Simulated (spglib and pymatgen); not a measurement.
Space group P4/mbm (No. 127); a = b = 7.4208 Å, c = 4.2744 Å, α = β = γ = 90.00°

| atom | site | symmetry | x | y | z |
|---|---|---|---|---|---|
| Sm | 4h | m.2m | 0.1794 | 0.3206 | 0.5000 |
| Cd | 2a | 4/m.. | 0.0000 | 0.0000 | 0.0000 |
| Ge | 4g | m.2m | 0.3804 | 0.1196 | 0.0000 |

**Question.** List all atoms of the conventional cell.

**Answer.** 10 atoms, in fractional coordinates:

```tsv
atom	x	y	z
Sm	0.1794	0.3206	0.5000
Sm	0.3206	0.8206	0.5000
Sm	0.6794	0.1794	0.5000
Sm	0.8206	0.6794	0.5000
Cd	0.0000	0.0000	0.0000
Cd	0.5000	0.5000	0.0000
Ge	0.1196	0.6196	0.0000
Ge	0.3804	0.1196	0.0000
Ge	0.6196	0.8804	0.0000
Ge	0.8804	0.3804	0.0000
```

Structure: Materials Project mp-1095083, relaxed with DFT. (spglib and pymatgen; tolerance 0.01 Å.)
